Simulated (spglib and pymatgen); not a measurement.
```
CELL_PARAMETERS angstrom
      3.22651     0.00000     0.00000
     -1.61326     2.79424     0.00000
      0.00000     0.00000    28.50315
ATOMIC_POSITIONS crystal
  Mo 0.00000 0.00000 0.11630
  Mo 0.00000 0.00000 0.57830
  Mo 0.33333 0.66667 0.34630
  Se 0.33333 0.66667 0.51910
  Se 0.33333 0.66667 0.63750
  S  0.00000 0.00000 0.40030
  S  0.33333 0.66667 0.06240
  S  0.33333 0.66667 0.17040
  S  0.00000 0.00000 0.29230
```

Task: Give the reciprocal lattice vectors (with 2π) and the volume of the Brillouin zone.

Result: rows in 1/Å:
```
1.9474  1.1243  0.0000
0.0000  2.2486  0.0000
0.0000  0.0000  0.2204
```

Zone volume 0.9653 Å⁻³.

Task: How many irreducible k-points remain of a Γ-centred 18×18×1 mesh, with time reversal?

Result: 37 of 324.

Task: Give a standard band path and its points in this reciprocal basis.

Result: This is not unique; one that fits is the path of Hinuma et al. (seekpath, lattice type hP2): Γ–M, M–K, K–Γ, Γ–A, A–L, L–H, H–A, L–M, H–K.

| point | k1 | k2 | k3 |
|---|---|---|---|
| Γ | 0.0000 | 0.0000 | 0.0000 |
| M | 0.5000 | 0.0000 | 0.0000 |
| K | 0.3333 | 0.3333 | 0.0000 |
| A | 0.0000 | 0.0000 | 0.5000 |
| L | 0.5000 | 0.0000 | 0.5000 |
| H | 0.3333 | 0.3333 | 0.5000 |

Structure: Materials Project mp-1025988, relaxed with DFT. (spglib and pymatgen; tolerance 0.01 Å.)
